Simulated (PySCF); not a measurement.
Gas-phase reaction: ethylsilane + 2 C₄H₁₀ (n-butane) ⇌ Si(CH₃)₄ + 2 C₃H₈

Method: PySCF energies plus ideal-gas RRHO corrections (1 bar). † marks an energy on the PBE0/def2-TZVP geometry and frequencies; other levels use their own. CCSD(T) freezes the core. 6-31G* has spherical d functions here. All species are closed-shell singlets. CCSD(T) isn't extrapolated to the basis-set limit.

CCSD(T)/def2-SVP† gives ΔH°(298 K) = -94 kJ.

Problem. What do HF/6-31G*, M06-2X/def2-TZVP†, BLYP/def2-TZVP† give?

Solution. HF/6-31G*: -104 kJ; M06-2X/def2-TZVP†: -137 kJ; BLYP/def2-TZVP†: -129 kJ. For scale, ΔH°(298 K) is -94 kJ at this level, -138 kJ at ωB97M-V/def2-TZVP†, and runs from -142 to 70 kJ over the 18 levels computed.
